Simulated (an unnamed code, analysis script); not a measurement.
## Collinear and non-collinear states of a free-standing triangular Fe monolayer, spacing 2.52 Å

Wanted: the lowest arrangement of moments that fits this cell of a free-standing triangular Fe monolayer, spacing 2.52 Å.

Calculated with the unnamed code; PBE, PAW set soft_1.

Most raw output is cut from this account.

## (1) Starting point

The cell holds 4 atoms: 4 Fe. Its edges and angles: a = 5.040 Å, b = 5.040 Å, c = 14.000 Å, α = 90.0°, β = 90.0°, γ = 120.0°. It derives from Fe. An idealised lattice of chosen spacing, in vacuum. Vacuum lies along c.

## (2) Two spin channels first

A collinear run comes first: it shows whether moments survive, and how large they are.

Input file input.yaml:

```yaml
crystal:
  lattice:
    - [5.04, 0.0, 0.0]
    - [-2.52, 4.364768, 0.0]
    - [0.0, 0.0, 14.0]
  atoms:
    - { symbol: Fe, position: [0.0, 0.0, 0.5], spin: 2.8 }
    - { symbol: Fe, position: [0.0, 0.5, 0.5], spin: 2.8 }
    - { symbol: Fe, position: [0.5, 0.0, 0.5], spin: 2.8 }
    - { symbol: Fe, position: [0.5, 0.5, 0.5], spin: 2.8 }
magnetization:
  spin_polarized: true
kpoints:
  mp_grid: { grid: [4, 4, 1] }
hamiltonian:
  xc: pbe
  pseudopotentials: { kind: paw, paw: { folder: soft_1 } }
scf:
  occupations: { method: fermi_dirac, width: 0.05 }
  max_iter: 120
  convergence: { dr2_threshold: 1.0e-08 }
  lower_state_search: "off"
output:
  write_density: true
  write_potential: true
  elf: true
  volumetric_format: npy
```

Command:

```
dft run input.yaml --threads 4 --pin off --max-ram 16384MiB --backend cpu --events-out ev --progress --plain --runs-dir out
```

It took 4 s on 4 threads of Arm Neoverse V1, shared host; peak memory 0.63 GiB.

Spin moment in the atom's sphere by atom:

```csv
atom,spin moment in the atom's sphere (μB)
Fe1,2.99
Fe2,2.99
Fe3,2.99
Fe4,2.99
```

Tables count atoms from 1; parts of the log count from 0.

The run ends ferromagnetic, with a net moment of 12.6 μB a cell. Only this order was typed.

Spin density in the ca plane at fractional y = 0.000, with atoms of Fe within 0.2 Å of it.

Ten even steps from '0' (0.0 e/Å³) to '9' (5.4 e/Å³), each cell a mean:
```
0000000000000000001463000000000000000000
0000000000000000000010000000000000000000
0000000000000000000000000000000000000000
0000000000000000000000000000000000000000
0000000000000000000000000000000000000000
0000000000000000000231000000000000000000
0000000000000000002794100000000000000000
0000000000000000001463000000000000000000
0000000000000000000010000000000000000000
0000000000000000000000000000000000000000
0000000000000000000000000000000000000000
0000000000000000000000000000000000000000
0000000000000000000231000000000000000000
0000000000000000002794100000000000000000
```
Columns run along c (14.0 Å), rows up along a (5.0 Å). Atoms in or near the plane, at fractional coordinates: Fe at (0.50, 0.00), Fe at (0.50, 0.50).

Valence density in the ca plane at fractional y = 0.000, with atoms of Fe within 0.2 Å of it. It is the smooth field of the valence electrons, not physical close to the nuclei.

Ten steps, logarithmic in the rise over the least value, from '0' (0 e/Å³) to '9' (27 e/Å³), each cell a mean:
```
0000000000000000015897300000000000000000
0000000000000000012554100000000000000000
0000000000000000001221100000000000000000
0000000000000000001111100000000000000000
0000000000000000001332100000000000000000
0000000000000000014776200000000000000000
0000000000000000015998410000000000000000
0000000000000000015897300000000000000000
0000000000000000012554100000000000000000
0000000000000000001221100000000000000000
0000000000000000001111100000000000000000
0000000000000000001332100000000000000000
0000000000000000014776200000000000000000
0000000000000000015998410000000000000000
```
Columns run along c (14.0 Å), rows up along a (5.0 Å). Atoms in or near the plane, at fractional coordinates: Fe at (0.50, 0.00), Fe at (0.50, 0.50).

ELF in the ca plane at fractional y = 0.000, with atoms of Fe within 0.2 Å of it. It is the smooth field of the valence electrons, not physical close to the nuclei.

Ten even steps from '0' (0.00) to '9' (0.88), each cell a mean:
```
0000000000000000113785211000000000000000
0000000000000001112333211100000000000000
0000000000000011332222332100000000000000
0000000000000012333223332100000000000000
0000000000000001222222222100000000000000
0000000000000001113564211000000000000000
0000000000000000114896211000000000000000
0000000000000000113785211000000000000000
0000000000000001112333211100000000000000
0000000000000011332222332100000000000000
0000000000000012333223332100000000000000
0000000000000001222222222100000000000000
0000000000000001113564211000000000000000
0000000000000000114896211000000000000000
```
Columns run along c (14.0 Å), rows up along a (5.0 Å). Atoms in or near the plane, at fractional coordinates: Fe at (0.50, 0.00), Fe at (0.50, 0.50).

## (3) Denser mesh

Levels at the Fermi energy are partly filled, so moments and energy differences can hang on the k-mesh, and the state is solved again on a denser one.

input.yaml, the sections that differ from step 2:

```yaml
crystal:
  lattice:
    - [5.04, 0.0, 0.0]
    - [-2.52, 4.364768, 0.0]
    - [0.0, 0.0, 14.0]
  atoms:
    - { symbol: Fe, position: [0.0, 0.0, 0.5], spin: 2.99 }
    - { symbol: Fe, position: [0.0, 0.5, 0.5], spin: 2.99 }
    - { symbol: Fe, position: [0.5, 0.0, 0.5], spin: 2.99 }
    - { symbol: Fe, position: [0.5, 0.5, 0.5], spin: 2.99 }
kpoints:
  mp_grid: { grid: [12, 12, 1] }
basis:
  ecutwfc: 420.0
checkpoint:
  read: start
  write: ck
  compress: false
  write_wavefunctions: false
  write_every: 100000
# magnetization, hamiltonian, scf: as in step 2
# output: removed
```

The job ended after 8.6 s (4 threads; peak memory 0.88 GiB).

Spin moment in the atom's sphere by atom:

| atom | spin moment in the atom's sphere (μB) |
| --- | --- |
| Fe1 | 2.84 |
| Fe2 | 2.84 |
| Fe3 | 2.84 |
| Fe4 | 2.84 |

The run ends ferromagnetic, with a net moment of 11.7 μB a cell, against 12.6 μB on the first mesh.

Signs and angles in the names of the patterns follow the order of the magnetic atoms in the input, which need not be their order in space.

In the spinor runs that follow the search for lower states is off.

## (4) Start: ferro, directions locked

The parallel pattern comes first. A lock holds the typed directions and leaves the sizes free.

input.yaml, the sections that differ from step 3:

```yaml
crystal:
  lattice:
    - [5.04, 0.0, 0.0]
    - [-2.52, 4.364768, 0.0]
    - [0.0, 0.0, 14.0]
  atoms:
    - { symbol: Fe, position: [0.0, 0.0, 0.5], spin: 2.84, spin_axis: [0.0, 0.0, 1.0] }
    - { symbol: Fe, position: [0.0, 0.5, 0.5], spin: 2.84, spin_axis: [0.0, 0.0, 1.0] }
    - { symbol: Fe, position: [0.5, 0.0, 0.5], spin: 2.84, spin_axis: [0.0, 0.0, 1.0] }
    - { symbol: Fe, position: [0.5, 0.5, 0.5], spin: 2.84, spin_axis: [0.0, 0.0, 1.0] }
magnetization:
  noncollinear: true
  spin_locking: { lock_directions: true }
# kpoints, hamiltonian, scf, basis: as in step 3
# checkpoint: removed
```

Command:

```
dft run input.yaml --threads 2 --pin off --max-ram 8192MiB --backend cpu --events-out ev --progress --plain --runs-dir out
```

The job ended after 72 s (2 threads; peak memory 1.1 GiB; 2.4 min of CPU time).

It ends ferromagnetic; the largest site carries 2.84 μB.

Spin moment in the atom's sphere by atom:

| atom | x (μB) | y (μB) | z (μB) | size |
| --- | --- | --- | --- | --- |
| Fe1 | 0.00 | 0.00 | 2.84 | 2.84 |
| Fe2 | 0.00 | 0.00 | 2.84 | 2.84 |
| Fe3 | 0.00 | 0.00 | 2.84 | 2.84 |
| Fe4 | 0.00 | 0.00 | 2.84 | 2.84 |

## (5) Start: tetrahedral, directions locked

A symmetric pattern; a run keeps it where it is stationary. A lock holds the typed directions and leaves the sizes free.

input.yaml, the sections that differ from step 4:

```yaml
crystal:
  lattice:
    - [5.04, 0.0, 0.0]
    - [-2.52, 4.364768, 0.0]
    - [0.0, 0.0, 14.0]
  atoms:
    - { symbol: Fe, position: [0.0, 0.0, 0.5], spin: 2.84, spin_axis: [0.57735, 0.57735, 0.57735] }
    - { symbol: Fe, position: [0.0, 0.5, 0.5], spin: 2.84, spin_axis: [0.57735, -0.57735, -0.57735] }
    - { symbol: Fe, position: [0.5, 0.0, 0.5], spin: 2.84, spin_axis: [-0.57735, 0.57735, -0.57735] }
    - { symbol: Fe, position: [0.5, 0.5, 0.5], spin: 2.84, spin_axis: [-0.57735, -0.57735, 0.57735] }
output:
  write_density: true
  write_potential: true
  elf: true
  volumetric_format: npy
# kpoints, hamiltonian, scf, basis, magnetization: as in step 4
```

Wall time 92 s (2 threads); peak memory 1.6 GiB; 3 min of CPU time.

It ends non-coplanar compensated; the largest site carries 2.65 μB.

Spin moment in the atom's sphere by atom:

```
atom  x (μB)  y (μB)  z (μB)  size
 Fe1    1.53    1.53    1.53  2.65
 Fe2    1.53   -1.53   -1.53  2.65
 Fe3   -1.53    1.53   -1.53  2.65
 Fe4   -1.53   -1.53    1.53  2.65
```

## (6) Start: collinear ++--, directions locked

input.yaml, the sections that differ from step 5:

```yaml
crystal:
  lattice:
    - [5.04, 0.0, 0.0]
    - [-2.52, 4.364768, 0.0]
    - [0.0, 0.0, 14.0]
  atoms:
    - { symbol: Fe, position: [0.0, 0.0, 0.5], spin: 2.84, spin_axis: [0.0, 0.0, 1.0] }
    - { symbol: Fe, position: [0.0, 0.5, 0.5], spin: 2.84, spin_axis: [0.0, 0.0, 1.0] }
    - { symbol: Fe, position: [0.5, 0.0, 0.5], spin: 2.84, spin_axis: [0.0, 0.0, -1.0] }
    - { symbol: Fe, position: [0.5, 0.5, 0.5], spin: 2.84, spin_axis: [0.0, 0.0, -1.0] }
# kpoints, hamiltonian, scf, basis, magnetization: as in step 5
# output: removed
```

The job ended after 3 min (2 threads; peak memory 1.5 GiB; 6 min of CPU time).

It ends antiferromagnetic; the largest site carries 2.68 μB.

Spin moment in the atom's sphere by atom:

```csv
atom,x (μB),y (μB),z (μB),size
Fe1,0.00,0.00,2.68,2.68
Fe2,0.00,0.00,2.68,2.68
Fe3,0.00,0.00,-2.68,2.68
Fe4,0.00,0.00,-2.68,2.68
```

## (7) Start: random 2

Random directions favour no pattern, so the moments can find one that was not thought of.

input.yaml, the sections that differ from step 6:

```yaml
crystal:
  lattice:
    - [5.04, 0.0, 0.0]
    - [-2.52, 4.364768, 0.0]
    - [0.0, 0.0, 14.0]
  atoms:
    - { symbol: Fe, position: [0.0, 0.0, 0.5], spin: 2.84, spin_axis: [0.685217, -0.728042, -0.020819] }
    - { symbol: Fe, position: [0.0, 0.5, 0.5], spin: 2.84, spin_axis: [-0.959183, -0.085993, -0.269394] }
    - { symbol: Fe, position: [0.5, 0.0, 0.5], spin: 2.84, spin_axis: [0.972577, -0.214344, -0.090285] }
    - { symbol: Fe, position: [0.5, 0.5, 0.5], spin: 2.84, spin_axis: [0.339993, 0.166662, -0.925542] }
magnetization:
  noncollinear: true
# kpoints, hamiltonian, scf, basis: as in step 6
```

Elapsed: 19 min, on 2 threads; peak memory 2.6 GiB; 37 min of CPU time.

It ends ferromagnetic; the largest site carries 2.84 μB.

Spin moment in the atom's sphere by atom:

| atom | x (μB) | y (μB) | z (μB) | size |
| --- | --- | --- | --- | --- |
| Fe1 | 0.99 | -1.48 | -2.22 | 2.84 |
| Fe2 | 0.99 | -1.48 | -2.22 | 2.84 |
| Fe3 | 0.99 | -1.48 | -2.22 | 2.84 |
| Fe4 | 0.99 | -1.48 | -2.22 | 2.84 |

## (8) Start: 90 degrees in a plane, directions locked

input.yaml, the sections that differ from step 7:

```yaml
crystal:
  lattice:
    - [5.04, 0.0, 0.0]
    - [-2.52, 4.364768, 0.0]
    - [0.0, 0.0, 14.0]
  atoms:
    - { symbol: Fe, position: [0.0, 0.0, 0.5], spin: 2.84, spin_axis: [1.0, 0.0, 0.0] }
    - { symbol: Fe, position: [0.0, 0.5, 0.5], spin: 2.84, spin_axis: [0.0, 1.0, 0.0] }
    - { symbol: Fe, position: [0.5, 0.0, 0.5], spin: 2.84, spin_axis: [-1.0, 0.0, 0.0] }
    - { symbol: Fe, position: [0.5, 0.5, 0.5], spin: 2.84, spin_axis: [0.0, -1.0, 0.0] }
magnetization:
  noncollinear: true
  spin_locking: { lock_directions: true }
# kpoints, hamiltonian, scf, basis: as in step 7
```

Wall time 2.2 min (2 threads); peak memory 1.9 GiB; 4.3 min of CPU time.

It ends coplanar compensated; the largest site carries 2.68 μB.

## (9) Start: random 1

input.yaml, the sections that differ from step 8:

```yaml
crystal:
  lattice:
    - [5.04, 0.0, 0.0]
    - [-2.52, 4.364768, 0.0]
    - [0.0, 0.0, 14.0]
  atoms:
    - { symbol: Fe, position: [0.0, 0.0, 0.5], spin: 2.84, spin_axis: [0.841402, -0.083175, 0.533971] }
    - { symbol: Fe, position: [0.0, 0.5, 0.5], spin: 2.84, spin_axis: [0.215472, 0.448071, -0.867643] }
    - { symbol: Fe, position: [0.5, 0.0, 0.5], spin: 2.84, spin_axis: [0.961002, 0.221526, 0.165534] }
    - { symbol: Fe, position: [0.5, 0.5, 0.5], spin: 2.84, spin_axis: [0.45959, 0.090707, 0.883487] }
magnetization:
  noncollinear: true
# kpoints, hamiltonian, scf, basis: as in step 8
```

It took 15 min on 2 threads; peak memory 2.6 GiB.

It ends ferromagnetic; the largest site carries 2.84 μB.

## (10) Ranking

The last two columns average e·e over the pairs of the two nearest shells of magnetic atoms: 1 is parallel, −1 opposed.

The states reached:

```
                start               final state  energy (meV/magnetic atom)  net moment (μB/cell)  mean moment (μB)  least moment (μB)  typed angles to the first (deg)  final angles to the first (deg)  triple product of the first three  mean cosine, nearest magnetic neighbours  second shell
                ferro             ferromagnetic                           0                 11.66             2.844              2.844                            0 0 0                            0 0 0                                  0                                         1             1
          tetrahedral  non-coplanar compensated                       183.2                     0             2.648              2.648                      109 109 109                      109 109 109                             0.7698                                     -0.33         -0.33
       collinear ++--         antiferromagnetic                       157.1                     0             2.676              2.676                        0 180 180                        0 180 180                                  0                                     -0.33         -0.33
             random 2             ferromagnetic                           0                 11.66             2.844              2.844                        126 34 82                            0 0 0                                  0                                         1             1
90 degrees in a plane      coplanar compensated                       163.5                     0             2.676              2.676                        90 180 90                        90 180 90                                  0                                     -0.33         -0.33
             random 1             ferromagnetic                           0                 11.66             2.844              2.844                        109 29 32                            0 0 0                                  0                                         1             1
```

## (11) Outcome

- lowest state found: ferromagnetic
- mean cosine between nearest magnetic neighbours there: 1.0
- net moment of the lowest state: 11.7 μB a cell
- mean moment in the lowest state: 2.84 μB

In words: The lowest state found is ferromagnetic, reached from the start «ferro», 157 meV a magnetic atom under the next one (antiferromagnetic). 3 of the 6 converged starts end within 0.1 meV of the lowest. 2 starts left the typed angles, so their energies belong to the state reached. Without spin–orbit coupling only the angles between moments count. Only the listed patterns were tried; a locked pattern need not be stationary. The 6 spinor runs took 41 min of wall time, added up. Energies are free energies at a smearing of 0.05 eV, and with partly filled levels differences shift, at times strongly, as the smearing goes to zero. The cell was taken as built, with atoms unrelaxed. In doubt: the program's search for lower states was switched off, so a lower magnetic state than those reached may exist.

[Logs and program files are shortened in this print: banners, set-up blocks, solver, clock and traceback lines can be left out without a mark of their own.]

[Logs are printed without paths, hosts, clocks, repeated set-up lines and the standing remarks that a program may print on its own settings, such as how far it seeks lower states.]

[Hosts, paths, dates, database ids (printed as entryN), source tags and the programs' standing remarks are cut or masked in the printed files.]
